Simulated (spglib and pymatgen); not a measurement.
# Ce(FeP)₂ in I4/mmm

Space group I4/mmm (No. 139); a = b = 3.783 Å, c = 10.323 Å, α = β = γ = 90.00°

```tsv
atom	site	symmetry	x	y	z
Ce	2a	4/mmm	0.0000	0.0000	0.0000
Fe	4d	-4m2	0.0000	0.5000	0.2500
P	4e	4mm	0.0000	0.0000	0.3544
```

Problem. What layers does a cut along (101) meet, and what is the surface unit cell?

Solution. Surface mesh 3.783 Å × 5.813 Å, angle 109.0°, area 20.79 Å². The stacking repeats (up to a lateral shift) every 3.552 Å. Layers (atoms within 0.1 Å grouped), per mesh:

| layer | height (Å) | atoms | gap to next (Å) |
|---|---|---|---|
| 1 | 0.00 | P | 0.37 |
| 2 | 0.37 | Fe | 0.89 |
| 3 | 1.26 | Ce | 0.89 |
| 4 | 2.15 | Fe | 0.37 |
| 5 | 2.52 | P | 1.03 |

Structure: Materials Project mp-6957, relaxed with DFT. Analysis: spglib and pymatgen, 0.01 Å.
